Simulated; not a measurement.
Pair distribution function (total) of Ta (bcc), cell Ta54, started from the crystal [in the run: it stayed crystalline; mean temperature 1651 K (target 1640 K); density 15.78 g/cm³, volume +6 % from the start crystal's; mean pressure -0.6 GPa against a target of 0; one k-point, which a denser mesh shifts by 0.2 GPa in pressure and 0.07 eV/Å in forces], from MD at 1651 K. Computed with PBE (plane waves, PAW). Volume per atom 19.04 Å³, mean pressure -0.6 GPa.

| r (Å) | g(r) |
|---|---|
| 1.90 | 0.00 |
| 1.94 | 0.00 |
| 1.98 | 0.00 |
| 2.02 | 0.00 |
| 2.06 | 0.00 |
| 2.10 | 0.00 |
| 2.14 | 0.00 |
| 2.18 | 0.00 |
| 2.22 | 0.00 |
| 2.26 | 0.00 |
| 2.30 | 0.00 |
| 2.34 | 0.00 |
| 2.38 | 0.01 |
| 2.42 | 0.02 |
| 2.46 | 0.05 |
| 2.50 | 0.16 |
| 2.54 | 0.27 |
| 2.58 | 0.55 |
| 2.62 | 0.87 |
| 2.66 | 1.25 |
| 2.70 | 1.83 |
| 2.74 | 2.36 |
| 2.78 | 2.79 |
| 2.82 | 3.07 |
| 2.86 | 3.37 |
| 2.90 | 3.32 |
| 2.94 | 3.26 |
| 2.98 | 3.14 |
| 3.02 | 2.76 |
| 3.06 | 2.56 |
| 3.10 | 2.38 |
| 3.14 | 2.19 |
| 3.18 | 2.04 |
| 3.22 | 2.05 |
| 3.26 | 1.94 |
| 3.30 | 1.93 |
| 3.34 | 1.83 |
| 3.38 | 1.68 |
| 3.42 | 1.50 |
| 3.46 | 1.41 |
| 3.50 | 1.19 |
| 3.54 | 0.99 |
| 3.58 | 0.82 |
| 3.62 | 0.67 |
| 3.66 | 0.49 |
| 3.70 | 0.37 |
| 3.74 | 0.26 |
| 3.78 | 0.20 |
| 3.82 | 0.12 |
| 3.86 | 0.08 |
| 3.90 | 0.04 |
| 3.94 | 0.03 |
| 3.98 | 0.02 |
| 4.02 | 0.01 |
| 4.06 | 0.01 |
| 4.10 | 0.01 |
| 4.14 | 0.02 |
| 4.18 | 0.03 |
| 4.22 | 0.04 |
| 4.26 | 0.06 |
| 4.30 | 0.12 |
| 4.34 | 0.19 |
| 4.38 | 0.28 |
| 4.42 | 0.40 |
| 4.46 | 0.54 |
| 4.50 | 0.73 |
| 4.54 | 0.93 |
| 4.58 | 1.14 |
| 4.62 | 1.32 |
| 4.66 | 1.47 |
| 4.70 | 1.60 |
| 4.74 | 1.57 |
| 4.78 | 1.63 |
| 4.82 | 1.54 |
| 4.86 | 1.38 |
| 4.90 | 1.19 |
| 4.94 | 1.06 |
| 4.98 | 0.84 |
| 5.02 | 0.69 |

Task: Read off where the first shell ends and the number of neighbours in it.

Result: first minimum near 4.1 Å (g down to about 0.01); 14.0 neighbours in the shell, from n = 4πρ∫r²g(r)dr.
